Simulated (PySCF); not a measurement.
Gas-phase reaction: Mo₂O₆ + 4 HO₂ ⇌ 2 MoO₂(OH)₂ + 2 O₃

Computed with PySCF (xtb for GFN2) and rigid-rotor harmonic-oscillator thermochemistry at 1 bar. † marks an energy on the PBE0/def2-TZVP geometry and frequencies; other levels use their own. Open shells (unrestricted): HO₂ (multiplicity 2); the rest are closed-shell singlets. GFN2 has no spin-polarisation term. Mo: scalar-relativistic def2 core potential, no spin-orbit coupling. Strong static correlation: O₃. Warning, point group unlike the PBE0 one: MoO₂(OH)₂ (GFN2-xTB).

PBE0/def2-SVP† gives ΔH°(298 K) = -250 kJ.

**Question.** What do GFN2-xTB, PBE0/def2-TZVP, ωB97X-V/def2-TZVP† give?

**Answer.** GFN2-xTB: -658 kJ; PBE0/def2-TZVP: -246 kJ; ωB97X-V/def2-TZVP†: -231 kJ. For scale, ΔH°(298 K) is -250 kJ at this level, -248 kJ at ωB97M-V/def2-TZVP†, and runs from -658 to 202 kJ over the 17 levels computed.
